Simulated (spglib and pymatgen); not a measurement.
# Sr₃WN₃ structure problem

Space group P6₃/m (No. 176); a = b = 7.9524 Å, c = 5.3446 Å, α = β = 90.00°, γ = 120.00°

```csv
atom,site,symmetry,x,y,z
Sr,6h,m..,0.3499,0.2542,0.2500
W,2c,-6..,0.3333,0.6667,0.2500
N,6h,m..,0.1161,0.4195,0.2500
```

### Question
Which reflections appear in the electron diffraction pattern down [100]?

### Answer
one of each Friedel pair, out to 0.58 1/Å (kinematic intensities, thin crystal, no double diffraction; above 0.5 % of the strongest):

```csv
hkl,g (1/Å),d (Å),I (%)
010,0.145,6.887,2.6
011,0.237,4.222,2.9
0 1 -1,0.237,4.222,2.9
020,0.290,3.444,15
021,0.345,2.895,29
0 2 -1,0.345,2.895,29
002,0.374,2.672,100
012,0.401,2.491,1.3
0 1 -2,0.401,2.491,1.3
030,0.436,2.296,14
022,0.474,2.111,6.8
0 2 -2,0.474,2.111,6.8
032,0.574,1.741,8.8
0 3 -2,0.574,1.741,8.8
013,0.580,1.725,1.3
0 1 -3,0.580,1.725,1.3
```

The structure is the DFT-relaxed one (GGA, GGA+U or r2SCAN) of Materials Project entry mp-1029655. Worked out with spglib and pymatgen to 0.01 Å.
